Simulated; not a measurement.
Input (HF/def2-TZVP):

Input for the program:
```yaml
crystal:
  periodic: [false, false, false]
  atoms:
    - {symbol: Na, position_ang: [-0.00000000, -0.00000000, -0.15683307]}
    - {symbol: H, position_ang: [0.00000000, 0.00000000, 1.72516373]}
basis:
  gaussian:
    orbitals: def2-TZVP
hamiltonian:
  xc: {name: HF}
relax: {f_tol: 0.003, max_steps: 100}
```

Output:

```
Functional definition: HF
integrals: 0.00 GiB planned
360 factors; integrals over basis functions are off by at most 3.3e-4 eV
mean field: 0.05 GiB planned
mean field evaluation 1: about -4418.5008 eV, gradient 8.0e0 eV
mean field evaluation 2: about -4418.5007 eV, gradient 8.0e0 eV
mean field evaluation 4: about -4418.7332 eV, gradient 2.6e-1 eV
mean field evaluation 8: about -4418.7337 eV, gradient 2.3e-5 eV
mean field -4418.73373433 eV, -162.3854696114 hartree, gradient 2.4e-5 eV, S^2 0.000000; 0 other end points of the search recorded, 0 dependent functions left out
the calculation of the forces begins
reference -4418.73373433 eV, -162.3854696114 hartree; 6, 6 occupied and 32, 32 virtual orbitals, 360 factors
relax step   1: F+E_penalty+E_count = -4418.73373433 eV  Δ(F+E_penalty+E_count) = +0.000e0 eV  max|allowed force component| = 1.682e-1 eV/Å  Δτ_max = 0.0000 Å  (23 SCF iters, accepted)
these checks for a lower state are left out or cut short: starts, cluster_reference, orbital_swaps, neighbouring_geometries, increment
integrals: 0.00 GiB planned
360 factors; integrals over basis functions are off by at most 3.1e-4 eV
mean field: 0.05 GiB planned
mean field evaluation 16: about -4418.7360 eV, gradient 1.5e-5 eV
mean field -4418.73600108 eV, -162.3855529129 hartree, gradient 1.5e-5 eV, S^2 0.000000; 0 other end points of the search recorded, 0 dependent functions left out
the calculation of the forces begins
reference -4418.73600108 eV, -162.3855529129 hartree; 6, 6 occupied and 32, 32 virtual orbitals, 360 factors
relax step   2: F+E_penalty+E_count = -4418.73600108 eV  Δ(F+E_penalty+E_count) = -2.267e-3 eV  max|allowed force component| = 6.167e-2 eV/Å  Δτ_max = 0.0224 Å  (18 SCF iters, accepted)
these checks for a lower state are left out or cut short: starts, cluster_reference, orbital_swaps, neighbouring_geometries, increment
integrals: 0.00 GiB planned
360 factors; integrals over basis functions are off by at most 3.1e-4 eV
mean field: 0.05 GiB planned
mean field -4418.73639230 eV, -162.3855672899 hartree, gradient 1.3e-5 eV, S^2 0.000000; 0 other end points of the search recorded, 0 dependent functions left out
the calculation of the forces begins
reference -4418.73639230 eV, -162.3855672899 hartree; 6, 6 occupied and 32, 32 virtual orbitals, 360 factors
relax step   3: F+E_penalty+E_count = -4418.73639230 eV  Δ(F+E_penalty+E_count) = -3.912e-4 eV  max|allowed force component| = 4.747e-3 eV/Å  Δτ_max = 0.0068 Å  (19 SCF iters, accepted)
these checks for a lower state are left out or cut short: starts, cluster_reference, orbital_swaps, neighbouring_geometries, increment
integrals: 0.00 GiB planned
360 factors; integrals over basis functions are off by at most 3.1e-4 eV
mean field: 0.05 GiB planned
mean field -4418.73639458 eV, -162.3855673736 hartree, gradient 7.7e-6 eV, S^2 0.000000; 0 other end points of the search recorded, 0 dependent functions left out
the calculation of the forces begins
reference -4418.73639458 eV, -162.3855673736 hartree; 6, 6 occupied and 32, 32 virtual orbitals, 360 factors
relax step   4: F+E_penalty+E_count = -4418.73639458 eV  Δ(F+E_penalty+E_count) = -2.275e-6 eV  max|allowed force component| = 6.923e-5 eV/Å  Δτ_max = 0.0005 Å  (14 SCF iters, accepted)
integrals: 0.00 GiB planned
360 factors; integrals over basis functions are off by at most 3.1e-4 eV
mean field: 0.05 GiB planned
mean field evaluation 32: about -4418.7301 eV, gradient 1.1e0 eV
mean field -4418.73639458 eV, -162.3855673736 hartree, gradient 7.7e-6 eV, S^2 0.000000; 1 other end points of the search recorded, 0 dependent functions left out
the calculation of the forces begins
reference -4418.73639458 eV, -162.3855673736 hartree; 6, 6 occupied and 32, 32 virtual orbitals, 360 factors
Total energy: -4418.73639458 eV, -162.3855673736 hartree
Atom 0 at     0.000000    -0.000000    -0.172914 Å, force     0.000000    -0.000000    -0.000069 eV/Å
Atom 1 at    -0.000000     0.000000     1.741245 Å, force    -0.000000     0.000000     0.000069 eV/Å
Dipole moment:    -0.000000     0.000000    -1.465932 e Å
```
